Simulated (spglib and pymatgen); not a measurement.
Space group C2/m (No. 12); a = 10.4527 Å, b = 4.5451 Å, c = 7.0921 Å, α = γ = 90.00°, β = 131.92°

| atom | site | symmetry | x | y | z |
|---|---|---|---|---|---|
| Er | 4i | m | 0.0370 | 0.5000 | 0.2901 |
| Ga | 4i | m | 0.1603 | 0.0000 | 0.1150 |
| Ag | 4i | m | 0.1721 | 0.0000 | 0.7214 |

Q: Do the factor-group analysis of the Γ-point phonons.

A: Point group 2/m, 6 atoms in the primitive cell, 18 modes. Γ = 6Ag + 3Bg + 3Au + 6Bu. Acoustic: Au + 2Bu. IR active: 2Au + 4Bu. Raman active: 6Ag + 3Bg. Silent: none. (Labels as in phonopy's character tables, standard setting.)

The structure is the DFT-relaxed one (GGA, GGA+U or r2SCAN) of Materials Project entry mp-1225546. By spglib and pymatgen, symprec 0.01 Å.
